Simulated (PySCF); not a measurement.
Gas-phase reaction: WO2(OH)2 + F2 → WO2F2 + H2O2

Method: PySCF energies plus ideal-gas RRHO corrections (1 bar). S°(298 K) at PBE0/def2-TZVP differs from the NASA 1993 table for H2O2 (-8 J/mol/K); whether the harmonic model or the table's entry is off was not settled. † marks an energy on the PBE0/def2-TZVP geometry and frequencies. CCSD(T) freezes the core. All species are closed-shell singlets. W: scalar-relativistic def2 core potential, no spin-orbit coupling. No R ln 2 is added for the mirror-image form of WO2(OH)2, H2O2. WO2F2: computed as isolated molecules; such fragments, hydroxides, amides, oligomers or adducts are transient or little studied in the gas. CCSD(T) isn't extrapolated to the basis-set limit; its ΔH°(298 K) is -230.9 kJ in def2-SVP and -227.2 kJ in def2-TZVPP. The harmonic model lacks anharmonicity and excited electronic states, which grow with temperature; levels with a mode under 35 cm⁻¹ are left out. Internal rotation in H2O2 is treated as a harmonic vibration of one conformer, which makes the entropy rough. Warning, large T1 diagnostic: WO2(OH)2, WO2F2 (CCSD(T)/def2-SVP†, CCSD(T)/def2-TZVPP†).

ΔH° and ΔS° at 298 K: BLYP/def2-TZVP† -230 kJ, 8 J/K; CCSD(T)/def2-SVP† -231 kJ, 8 J/K; CCSD(T)/def2-TZVPP† -227 kJ, 8 J/K.

Q: With the heat capacities included, give log10 K (1 bar) at 500, 800, 1000, 1200, 1800 K from BLYP/def2-TZVP†, CCSD(T)/def2-SVP†, CCSD(T)/def2-TZVPP†.

A: 
```tsv
T (K)	BLYP/def2-TZVP†	CCSD(T)/def2-SVP†	CCSD(T)/def2-TZVPP†
500	24.4	24.5	24.1
800	15.2	15.3	15.0
1000	12.1	12.2	12.0
1200	10.1	10.1	9.9
1800	6.6	6.6	6.5
```
